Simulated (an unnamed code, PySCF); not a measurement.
Reaction (SMILES): COB(C)C [methoxy(dimethyl)borane] -> C[B]C + C[O] (the B-O bond at the site shown breaks; other sites are not compared here)
Each molecule is optimised on its own at B3LYP-D3(BJ)/def2-TZVP (unnamed code), one conformer each, not searched for the lowest. Frequencies are from the unnamed code or PySCF.

Property: bond dissociation energy (0 K, with B3LYP-D3(BJ) harmonic zero-point energies), in eV. Valence correlation only, unless marked. Open shells are spin-unrestricted. No spin-orbit coupling. Non-relativistic unless marked X2C. Basis-set limits of correlation are two-point, X^-3; Hartree-Fock from the larger set. The bracket is a focal-point correction in the basis named.

| level | program | bond dissociation energy (eV) | minus last row |
|---|---|---|---|
| revPBE/def2-TZVPD | unnamed code | 5.20 | -0.76 |
| r2SCAN-D4/def2-TZVPD | unnamed code + dftd4 | 5.48 | -0.48 |
| B3LYP-D3(BJ)/def2-TZVPD | unnamed code + dftd3 | 5.58 | -0.38 |
| B3LYP/def2-TZVPD | unnamed code | 5.46 | -0.50 |
| r2SCANh/def2-TZVPD | unnamed code | 5.45 | -0.51 |
| CAM-B3LYP-D4/def2-TZVPD | unnamed code + dftd4 | 5.72 | -0.24 |
| wB97M-V/def2-TZVPD | unnamed code | 5.87 | -0.09 |
| B2GP-PLYP-D3(BJ)/def2-TZVPD | unnamed code + dftd3 | 5.83 | -0.13 |
| B2PLYP-D3(BJ)/def2-TZVPD | unnamed code + dftd3 | 5.77 | -0.19 |
| PBE-QIDH/def2-TZVPD | unnamed code | 5.80 | -0.16 |
| MP2/cc-pVDZ | unnamed code | 6.02 | 0.06 |
| SCS-MP2/STO-3G | unnamed code | 6.20 | 0.24 |
| SCS-MP2/6-31G | unnamed code | 5.52 | -0.44 |
| CCSD/STO-3G | unnamed code | 6.24 | 0.28 |
| CCSD/6-31G | unnamed code | 5.31 | -0.65 |
| CCSD/aug-cc-pVTZ | unnamed code | 5.74 | -0.22 |
| CCSD/cc-pwCVTZ | unnamed code | 5.78 | -0.18 |
| CCSD(T)/6-31G* | unnamed code | 5.80 | -0.16 |
| X2C-CCSD(T)/cc-pVTZ-DK | unnamed code | 5.90 | -0.06 |
| RI-MP2/CBS(aug-cc-pVTZ,aug-cc-pVQZ)+[CCSD(T)-MP2]/aug-cc-pVDZ | unnamed code | 5.96 | 0.00 |
| RI-MP2/CBS(aug-cc-pVTZ,aug-cc-pVQZ)+[CCSD(T)-MP2]/aug-cc-pVTZ | unnamed code | 5.96 | 0.00 |
